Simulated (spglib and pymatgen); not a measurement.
```yaml
crystal:
  lattice:
    - [5.77060, 0.00000, 0.00000]
    - [0.00000, 11.28408, 0.00000]
    - [0.00000, 0.00000, 5.55010]
  atoms:
    - { symbol: Er, position: [0.16184, 0.98379, 0.75000] }
    - { symbol: Er, position: [0.83816, 0.01621, 0.25000] }
    - { symbol: Er, position: [0.16184, 0.51621, 0.25000] }
    - { symbol: Er, position: [0.83816, 0.48379, 0.75000] }
    - { symbol: Er, position: [0.40034, 0.66799, 0.75000] }
    - { symbol: Er, position: [0.59966, 0.33201, 0.25000] }
    - { symbol: Er, position: [0.40034, 0.83201, 0.25000] }
    - { symbol: Er, position: [0.59966, 0.16799, 0.75000] }
    - { symbol: Al, position: [0.93127, 0.75000, 0.50000] }
    - { symbol: Al, position: [0.06873, 0.25000, 0.50000] }
    - { symbol: Al, position: [0.06873, 0.25000, 0.00000] }
    - { symbol: Al, position: [0.93127, 0.75000, 0.00000] }
    - { symbol: Al, position: [0.66089, 0.90229, 0.75000] }
    - { symbol: Al, position: [0.33911, 0.09771, 0.25000] }
    - { symbol: Al, position: [0.66089, 0.59771, 0.25000] }
    - { symbol: Al, position: [0.33911, 0.40229, 0.75000] }
```

Problem. Give the reciprocal lattice vectors (with 2π) and the volume of the Brillouin zone.

Solution. rows in 1/Å:
```
1.0888  0.0000  0.0000
0.0000  0.5568  0.0000
0.0000  0.0000  1.1321
```

Zone volume 0.6864 Å⁻³.

Problem. How many irreducible k-points remain of a Γ-centred 4×2×4 mesh, with time reversal?

Solution. 18 of 32.

The structure is the DFT-relaxed one (GGA, GGA+U or r2SCAN) of Materials Project entry mp-1188739. Worked out with spglib and pymatgen to 0.01 Å.
